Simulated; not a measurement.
CHAlFO, SMILES `O=[CH][Al-][F]` (lower singlet; O–C–Al–F torsion 115°) (charge -1, multiplicity 1). This singlet lies 0.92 eV below the relaxed triplet at the level frozen-core CCSD(T)/aug-cc-pVDZ // PBE0-D3(BJ)/def2-TZVPD.

All values below come from an electronic-structure code with HSE06/aug-cc-pVTZ // PBE0-D3(BJ)/def2-TZVPD.

Input for the program:
```yaml
crystal:
  periodic: [false, false, false]
  atoms:
    - { symbol: O, position_ang: [-1.555419, 0.928774, 0.0234] }
    - { symbol: C, position_ang: [-0.708103, 0.050686, 0.066782] }
    - { symbol: Al, position_ang: [1.260767, 0.125773, 0.854081] }
    - { symbol: F, position_ang: [2.07553, -0.121614, -0.648363] }
    - { symbol: H, position_ang: [-1.072776, -0.983619, -0.295899] }
basis:
  gaussian: { orbitals: aug-cc-pVTZ }
hamiltonian:
  xc: hse06
total_charge: -1
```

Output:

```
Functional definition: HSE06
1046 factors; their error is unknown
95 factors; integrals over basis functions are off by at most 5.4e-6 eV
mean field evaluation 1: about -12407.9590 eV, gradient 1.7e1 eV
mean field evaluation 2: about -12407.6071 eV, gradient 2.1e1 eV
mean field evaluation 4: about -12408.6833 eV, gradient 1.7e0 eV
mean field evaluation 8: about -12408.7005 eV, gradient 2.1e-1 eV
mean field evaluation 16: about -12408.7005 eV, gradient 3.9e-5 eV
mean field -12408.70053940 eV, -456.0113339037 hartree, gradient 3.9e-5 eV, S^2 0.000000; 0 other end points of the search recorded, 0 dependent functions left out
reference -12408.70059364 eV, -456.0113358968 hartree; 19, 19 occupied and 192, 192 virtual orbitals, 1046 factors
Total energy: -12408.70059364 eV, -456.0113358968 hartree
```
